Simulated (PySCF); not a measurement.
Gas-phase reaction: SnCl2 + 3 Br2 → SnBr4 + 2 BrCl

Computed with PySCF and rigid-rotor harmonic-oscillator thermochemistry at 1 bar. † marks an energy on the PBE0/def2-TZVP geometry and frequencies; other levels use their own. CCSD(T) freezes the core. All species are closed-shell singlets. B3LYP is the form with VWN-RPA correlation. Sn: scalar-relativistic def2 core potential, no spin-orbit coupling. Br: all electrons, no relativistic terms. CCSD(T) isn't extrapolated to the basis-set limit.

```tsv
level	ΔH°(298 K), kJ
B3LYP/def2-TZVP†	-135
CCSD(T)/def2-SVP†	-197
HF/def2-TZVP†	[?]
PBE/def2-SVP	[?]
PBE0/def2-QZVP†	-174
r2SCAN/def2-TZVP†	-185
ωB97X-V/def2-TZVP†	[?]
```

**Question.** Complete the blanks.

**Answer.** 
- HF/def2-TZVP†, ΔH°(298 K), kJ: -188
- PBE/def2-SVP, ΔH°(298 K), kJ: -143
- ωB97X-V/def2-TZVP†, ΔH°(298 K), kJ: -193
